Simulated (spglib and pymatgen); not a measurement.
A powder of RbFeF4 is tetragonal.

Simulated powder pattern, Cu Kα, λ = 1.54184 Å (kinematic, ideal powder, no thermal factors, no anomalous dispersion; the 18 strongest lines at most, above 1 %, up to 2θ = 90°):

```json
[
 {"2θ (°)": "26.82", "I/Imax (%)": "100"},
 {"2θ (°)": "27.98", "I/Imax (%)": "29"},
 {"2θ (°)": "32.52", "I/Imax (%)": "36"},
 {"2θ (°)": "35.51", "I/Imax (%)": "16"},
 {"2θ (°)": "36.42", "I/Imax (%)": "9.0"},
 {"2θ (°)": "43.42", "I/Imax (%)": "8.5"},
 {"2θ (°)": "46.65", "I/Imax (%)": "28"},
 {"2θ (°)": "48.80", "I/Imax (%)": "31"},
 {"2θ (°)": "54.63", "I/Imax (%)": "26"},
 {"2θ (°)": "55.28", "I/Imax (%)": "16"},
 {"2θ (°)": "57.83", "I/Imax (%)": "5.6"},
 {"2θ (°)": "67.93", "I/Imax (%)": "5.8"},
 {"2θ (°)": "68.11", "I/Imax (%)": "7.9"},
 {"2θ (°)": "69.81", "I/Imax (%)": "19"},
 {"2θ (°)": "74.62", "I/Imax (%)": "5.1"},
 {"2θ (°)": "75.17", "I/Imax (%)": "6.0"},
 {"2θ (°)": "77.35", "I/Imax (%)": "8.7"},
 {"2θ (°)": "77.52", "I/Imax (%)": "5.2"}
]
```

Problem. What lattice and cell parameters give these lines?

Solution. Centring P, a = b = 3.8941 Å, c = 6.3781 Å, α = β = γ = 90.00°. Lines: 26.82° (101), 27.98° (002), 32.52° (110), 35.51° (111), 36.42° (102), 43.42° (112), 46.65° (200), 48.80° (103), 54.63° (211), 55.28° (202), 57.83° (004), 67.93° (114), 68.11° (220), 69.81° (213), 74.62° (301), 75.17° (222), 77.35° (204), 77.52° (310). The structure behind the pattern has space group P4/mmm (No. 123); the lines alone need not fix it.

Coordinates from mp-556646 of the Materials Project (computed, not measured). By spglib and pymatgen, symprec 0.01 Å.
